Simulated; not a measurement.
A user runs the unnamed code on the (001) slab of La(SbPd)2 (parent structure as set up here; 10 atoms in the cell) and asks whether the run is sound. The aim is a self-consistent single point with DFT, PBE, plane waves, default PAW files.

Cell that was meant: a = 4.4866 Å, b = 4.4866 Å, c = 22.6672 Å, α = 90.00°, β = 90.00°, γ = 90.00°.

Part of the input:

Input for the unnamed code:
```yaml
  lattice:
    - [4.486641, 0.000000, 0.000000]
    - [0.000000, 4.486641, 0.000000]
    - [0.000000, 0.000000, 17.167202]
  atoms:
    - { symbol: La, position: [0.000000, 0.000000, 0.868936] }
    - { symbol: La, position: [0.500000, 0.500000, 0.437176] }
    - { symbol: Sb, position: [0.000000, 0.000000, 0.311536] }
    - { symbol: Sb, position: [0.500000, 0.500000, 0.131064] }
    - { symbol: Sb, position: [0.500000, 0.500000, 0.743296] }
    - { symbol: Sb, position: [0.000000, 0.000000, 0.562824] }
    - { symbol: Pd, position: [0.000000, 0.500000, 0.221300] }
    - { symbol: Pd, position: [0.500000, 0.000000, 0.221300] }
    - { symbol: Pd, position: [0.500000, 0.000000, 0.653060] }
    - { symbol: Pd, position: [0.000000, 0.500000, 0.653060] }
kpoints:
  mp_grid:
    grid: [5, 5, 1]
```

Output (repeated stretches shortened):

```
WARN basis.ecutwfc = 420 eV, the default
WARN dft: RAYON_NUM_THREADS=1 ignored (pool sized by the plan → 1); use --threads N
   [... lines left out ...]
Bands: 93, of which v1, the nominal top of the filled ones, is band 77 counted from 1 (76 counted from 0)
Symmetry: 8 space group operations
Space group: P4mm (ITA 99), of the structure as read, at distance tolerance 7.0e-5 Å
k-points: 6 of 25
Initial density: superposition of atomic densities (neutral atoms: chi_scale 0, normalization atom), corrected by the library's trained network
Initial wavefunctions: pseudopotential atomic-orbital guess
Eigensolver: davidson
Functional: x = pbe(κ = 0.804, μ = 0.2195149727645171), c = pbe(β = 0.06672455060314922)
SCF iter   1: F=—  HF=-66332.351261 eV  |F-HF|=—  |Δ(HF+E_count)|=         —  Δρ=5.70e-3  dr2=2.88e0  ethr=1.77e-3  ⟨swp⟩=5.8  Hψ=1932  notcnv=0
all-band conjugate gradients solve this SCF's bands
preconditioner: auto → LDOS
SCF iter   2: F=—  HF=-66332.287768 eV  |F-HF|=—  |Δ(HF+E_count)|=   6.35e-2  Δρ=4.24e-3  dr2=6.76e-2  ethr=1.77e-3  ⟨swp⟩=1.0  Hψ=642  notcnv=0
   [... lines left out ...]
SCF iter   9: F=—  HF=-66332.275977 eV  |F-HF|=—  |Δ(HF+E_count)|=   5.58e-7  Δρ=1.66e-5  dr2=2.45e-6  ethr=1.07e-8  ⟨swp⟩=1.3  Hψ=560  notcnv=0
SCF iter  10: F=—  HF=-66332.275976 eV  |F-HF|=—  |Δ(HF+E_count)|=   1.07e-7  Δρ=3.97e-6  dr2=1.15e-7  ethr=1.59e-9  ⟨swp⟩=2.0  Hψ=757  notcnv=0
SCF iter  11: F=-66332.275976 eV  HF=-66332.275976 eV  |F-HF|=7.49e-9  |Δ(HF+E_count)|=   8.25e-9  Δρ=7.76e-7  dr2=7.88e-9  ethr=6.49e-11  ⟨swp⟩=4.7  Hψ=1920  notcnv=0
SCF 1 converged in 11 iterations: F = -66332.275976 eV  dr2 = 7.88e-9
Free energy (F): -66332.275976 eV
Internal energy: -66331.903911 eV  (E = F + TS)
E sigma→0 (E₀):  -66332.089944 eV
Entropy (-TS):   -0.372066 eV (-37.207 meV/atom)
Fermi energy:    8.494908 eV
--- Forces (eV/Å), atoms counted from 1 ---
  atom   1  La    -0.00000000     0.00000000    -1.53285341
  atom   2  La     0.00000000     0.00000000     0.03698264
  atom   3  Sb    -0.00000000     0.00000000     0.40520430
  atom   4  Sb     0.00000000     0.00000000     0.62904874
  atom   5  Sb    -0.00000000     0.00000000     0.78433383
  atom   6  Sb    -0.00000000     0.00000000    -0.51943459
  atom   7  Pd     0.00000000     0.00000000     0.04689203
   [... lines left out ...]
  atom  10  Pd     0.00000000     0.00000000     0.05145737
--- Stress (GPa, compression-positive) ---
       -5.981240       0.000000      -0.000000
        0.000000      -5.981240       0.000000
        0.000000       0.000000      -8.405657
  P = ⅓ Tr σ = -6.7894 GPa (-67.894 kbar)
  The stress holds the Pulay correction. Without it, at fixed plane waves, as pw.x and ABINIT print it: P = -6.8163 GPa
```

Question: Is this run sound? If not, what is wrong?

Answer: The run is not sound. The fault is too little vacuum between periodic images. Layers that are a few Å apart interact, so the cell no longer models an isolated surface or sheet. To fix it, widen the vacuum. The run converged in 11 iterations without an error; against the sound input the free energy drops by 32.3 meV/atom and the largest force goes from 1.786 to 1.533 eV/Å.

The sound input it was made from differs as follows (other fixes are possible):
```diff
-    - [0.000000, 0.000000, 17.167202]
+    - [0.000000, 0.000000, 22.667200]
-    - { symbol: La, position: [0.000000, 0.000000, 0.868936] }
-    - { symbol: La, position: [0.500000, 0.500000, 0.437176] }
-    - { symbol: Sb, position: [0.000000, 0.000000, 0.311536] }
-    - { symbol: Sb, position: [0.500000, 0.500000, 0.131064] }
-    - { symbol: Sb, position: [0.500000, 0.500000, 0.743296] }
-    - { symbol: Sb, position: [0.000000, 0.000000, 0.562824] }
-    - { symbol: Pd, position: [0.000000, 0.500000, 0.221300] }
-    - { symbol: Pd, position: [0.500000, 0.000000, 0.221300] }
-    - { symbol: Pd, position: [0.500000, 0.000000, 0.653060] }
-    - { symbol: Pd, position: [0.000000, 0.500000, 0.653060] }
+    - { symbol: La, position: [0.000000, 0.000000, 0.779417] }
+    - { symbol: La, position: [0.500000, 0.500000, 0.452420] }
+    - { symbol: Sb, position: [0.000000, 0.000000, 0.357265] }
+    - { symbol: Sb, position: [0.500000, 0.500000, 0.220583] }
+    - { symbol: Sb, position: [0.500000, 0.500000, 0.684262] }
+    - { symbol: Sb, position: [0.000000, 0.000000, 0.547580] }
+    - { symbol: Pd, position: [0.000000, 0.500000, 0.288924] }
+    - { symbol: Pd, position: [0.500000, 0.000000, 0.288924] }
+    - { symbol: Pd, position: [0.500000, 0.000000, 0.615921] }
+    - { symbol: Pd, position: [0.000000, 0.500000, 0.615921] }
```

With that input, the run converged in 13 iterations: free energy E − TS (on the zero of these files) -66331.9527 eV; Fermi level (on the code's own zero) 5.59 eV; pressure averaged over the cell with its vacuum -4.98 GPa; largest force (vector length) 1.786 eV/Å (DFT, PBE, plane waves, default PAW files).

On the sound input: the starting cell was generated: these elements placed on a structure prototype, without a prior relaxation; it need not be a known phase or ordering of this composition. The slab is cut from that crystal, and its faces are unrelaxed. Its lattice was rescaled in the plane by a random factor within 2.5 % of one. Spin-orbit coupling is off. Spin polarisation is off. The two faces of this cut differ, and no dipole correction was used. Forces in this geometry exceed 1 eV/Å.
